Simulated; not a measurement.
# Slip systems of ZrC (rock salt)

These are PBE (plane waves to 420 eV, PAW) values and carry that method's errors.

Tilted periodic cells with one fault, atoms relaxed along the normal alone, height of the stack held; peaks read from 12 or 18 points a line.

Spin-orbit coupling is left out.

```tsv
plane, cut and direction	highest fault energy (J/m²)
{111}, gap 1.36 Å, along 1/2<110>	?
{100}, gap 2.35 Å, along 1/2<110>	2.86
{100}, gap 2.35 Å, along <100>	5.50
{110}, gap 1.66 Å, along 1/2<110>	?
```

What belongs in the gaps?


- {111}, gap 1.36 Å, along 1/2<110>, highest fault energy (J/m²): 3.40
- {110}, gap 1.66 Å, along 1/2<110>, highest fault energy (J/m²): 2.31
